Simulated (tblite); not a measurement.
C2H2 (SMILES [C]=C), singlet, geometry from GFN2-xTB; GFN1-xTB (tblite).

Input for tblite:
```
$ tblite run mol.xyz --method gfn1 --charge 0 --spin 0 --efield 0,0,0.1 --json tblite.json --no-restart

# file mol.xyz
4

C     -0.42358987     0.04211197     0.18653528
C      0.74588654    -0.07415368    -0.32846431
H     -0.65829888     0.73527653     0.98225098
H     -1.27548111    -0.54302623    -0.13067682
```

What the program printed (banner, timings and long lists left out):

```
xTB calculator
 | screened Coulomb repulsion
 | Coulomb electrostatics
 |  * isotropic Klopman-Ohno-Mataga-Nishimoto electrostatics
 |  * onsite third-order electrostatics
 | DFT-D3(BJ) dispersion correction
 | Interactions (1)
 | [1] electric field

halogen bonding energy    0.0000000000000E+00 Eh
repulsion energy          9.9461228608644E-02 Eh
dispersion energy        -5.5752859388192E-04 Eh
interaction energy        0.0000000000000E+00 Eh
number of electrons       1.0000000000000E+01 e
integral cutoff           1.9731147476801E+01 bohr

------------------------------------------------------------
  cycle        total energy    energy error   density error
------------------------------------------------------------
      1     -5.115131641439  -5.2140353E+00   3.5681716E-01
      2     -5.121845689912  -6.7140485E-03   2.2602224E-01
      3     -5.120343653900   1.5020360E-03   5.1108290E-02
      4     -5.122742772759  -2.3991189E-03   5.1443249E-03
      5     -5.122754790126  -1.2017368E-05   3.9997939E-04
      6     -5.122754920009  -1.2988272E-07   2.2889081E-05
      7     -5.122754919983   2.5948133E-11   5.5338276E-06
------------------------------------------------------------

electronic energy        -5.2216586199980E+00 Eh
total energy             -5.1227549199833E+00 Eh

Post processing:
 | Mayer-Wiberg bond orders

[Info] JSON dump of results written to 'tblite.json'
```
